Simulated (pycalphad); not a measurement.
# Phase fractions of Al-63.7Ce (at.%)

CALPHAD calculation (pycalphad, COST 507 light-alloy database (1999)), 1 atm. The data set is of 1999 and partly superseded. Amounts are mole fractions of atoms. Diffusion is slow at the low end, where real alloys seldom reach equilibrium.

```csv
T (K),liquid,AL_CEND,AL_CEND3H,AL_CEND3L
1150,1.000,-,-,-
1070,?,?,-,-
990,0.711,0.289,-,-
910,-,0.452,0.548,-
830,-,0.452,0.548,-
750,-,0.452,0.548,-
670,-,0.452,0.548,-
590,-,0.452,0.548,-
510,-,0.452,-,0.548
```

Task: What belongs in the gaps?

Result: 
- 1070, liquid: 0.855
- 1070, AL_CEND: 0.145

Database names, with the compositions (at.%) that they take in these runs: AL_CEND: Al 50 Ce 50; AL_CEND3H: Ce 75 Al 25; AL_CEND3L: Ce 75 Al 25.
